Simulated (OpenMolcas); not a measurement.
System: [CoF6]4-, a model complex in vacuum: octahedral, Co–F 2.04 Å; shape imposed, not necessarily the one it adopts.

```xyz
7

Co     0.0000     0.0000     0.0000
F      2.0350     0.0000     0.0000
F     -2.0350     0.0000     0.0000
F      0.0000     2.0350     0.0000
F      0.0000    -2.0350     0.0000
F      0.0000     0.0000     2.0350
F      0.0000     0.0000    -2.0350
```

Total charge -4.

Problem. Write the OpenMolcas input for a CASSCF on the 3d orbitals of Co, averaged over all states of the highest spin that this space holds, in ANO-RCC-VDZP with RICD, no symmetry, and integrals for a later spin-orbit step. Starting orbitals come from a file.

Solution. Co2+ has 7 active electrons in 5 orbitals; the highest spin is the quartet, with 10 states.

```
&GATEWAY
Coord
7
Angstrom
Co     0.000000     0.000000     0.000000
F      2.035000     0.000000     0.000000
F     -2.035000     0.000000     0.000000
F      0.000000     2.035000     0.000000
F      0.000000    -2.035000     0.000000
F      0.000000     0.000000     2.035000
F      0.000000     0.000000    -2.035000
Basis = ANO-RCC-VDZP
Group = NoSym
NoMove
RICD
AMFI
AngMom = 0.0 0.0 0.0
&SEWARD
* start.h5: active orbitals start as Co1 3d, inactive ones as the lowest guess orbitals orthogonal to them
&RASSCF
FileOrb = start.h5
Spin = 4
NActEl = 7 0 0
Inactive = 39
RAS2 = 5
CIRoot = 10 10 1
Iter = 200 100
OrbListing = nothing
PrWf = 0.1
```

This input converged in 10 iterations.
